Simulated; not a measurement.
Cartesian coordinates (Å):
```xyz
9

B      2.7149     0.3240     0.0170
B      1.2139     0.0302     0.0952
B     -0.3251    -0.3311     0.0822
C     -1.4695     0.0530     1.0810
H      3.8633     0.5508    -0.0397
H     -0.6294    -1.0133    -0.8644
H     -2.2626     0.5773     0.5392
H     -1.9375    -0.8583     1.4651
H     -1.1680     0.6674     1.9274
```
Charge 0, multiplicity 1.

Computed with frozen-core CCSD(T)/cc-pVTZ // CAM-B3LYP-D3(BJ)/def2-TZVP run with an electronic-structure code. The restricted HF reference is unstable towards unrestricted orbitals.

The HF energy comes out as -114.72266 Ha. The MP2 correlation energy comes out as -0.44389 Ha.

Estimate the CCSD correlation energy, the (T) correction, the total energy and the T1 diagnostic.


```json
{
  "CCSD correlation energy": "-0.49593 Ha",
  "(T) correction": "-0.02126 Ha",
  "CCSD(T) total energy": "-115.23985 Ha",
  "T1 diagnostic": "0.017"
}
```
